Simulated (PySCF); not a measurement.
Gas-phase reaction: SiO2 + SiF3 + F = 2 SiOF2

Method: PySCF energies (xtb for GFN2) plus ideal-gas RRHO corrections (1 bar). † marks an energy on the PBE0/def2-TZVP geometry and frequencies; other levels use their own. Open shells (unrestricted): SiF3 (multiplicity 2), F (multiplicity 2, electronic degeneracy 6); the rest are closed-shell singlets. GFN2 has no spin-polarisation term. Spin-orbit splitting is ignored; it lowers the true energy and changes the entropy of F. SiOF2: computed as isolated molecules; such fragments, hydroxides, amides, oligomers or adducts are transient or little studied in the gas. The harmonic model lacks anharmonicity and excited electronic states, which grow with temperature; levels with a mode under 35 cm⁻¹ are left out.

```tsv
level	ΔE electronic, kJ	ΔH°(298 K), kJ	ΔS°(298 K), J/K	ΔG°(1600 K), kJ
BLYP/def2-TZVP†	-584	-579	-120	-378
GFN2-xTB	-595	-591	-117	-397
M06-2X/def2-TZVP†	-607	-601	-120	-401
PBE/def2-SVP	-581	-576	-119	-379
PBE/def2-TZVP†	-594	-589	-120	-388
PBE0/def2-QZVP†	-588	-582	-120	-382
PBE0/def2-SVP†	-562	-557	-120	-357
r2SCAN/def2-TZVP†	-591	-585	-120	-385
LDA/def2-TZVP†	-690	-684	-120	-484
ωB97M-V/def2-TZVP†	-615	-610	-120	-409
ωB97X-V/def2-TZVP†	-608	-602	-120	-402
```
ΔH° is lowest at LDA/def2-TZVP† and highest at PBE0/def2-SVP†. No reference value is set beside these.
